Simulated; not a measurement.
Planning a run of the program on CuI (Marshite). The input:

```yaml
crystal:
  lattice:
    - [0.0, 3.0315, 3.0315]
    - [3.0315, 0.0, 3.0315]
    - [3.0315, 3.0315, 0.0]
  atoms:
    - { symbol: Cu, position: [0.25, 0.25, 0.25] }
    - { symbol: I, position: [0.0, 0.0, 0.0] }
kpoints:
  mp_grid: { grid: [6, 6, 6] }
hamiltonian:
  xc: pbe
scf:
  occupations: { method: fixed }
dielectric: {}
```

The database entry behind the starting cell differs from later determinations by our own check (about 0.15 % long (mineral sample)), so it need not match the best structure at ambient conditions.

```sh
dft run input.yaml --threads 3 --pin off --max-ram 92160MiB --backend cuda --events-out ev --progress --plain --runs-dir out --devices 1 --max-vram 13GiB  # rebuilt from the run's record
```

Question: Estimate wall time and host memory on 1 × NVIDIA H100 80GB HBM3 (shared by 6 runs) with 3 threads of AMD EPYC 7R13 (Zen 3), shared host.

It took 18 s; on shared hardware allow 9 s to 36 s. Peak host memory was 1.2 GiB.

[Paths, hosts, dates, memory and timing lines, banners, echoed tables and standing remarks are left out of the program output.]

[Logs are printed without paths, hosts, clocks, repeated set-up lines and the standing remarks that a program may print on its own settings, such as how far it seeks lower states.]

[Runs of the session that timed out or met a known fault of the program may be left out.]

[Cells called generated may have been cut or substituted from an entry of the Crystallography Open Database or the Materials Project.]

[Hosts, paths, dates, database ids (printed as entryN), source tags and the programs' standing remarks are cut or masked in the printed files.]
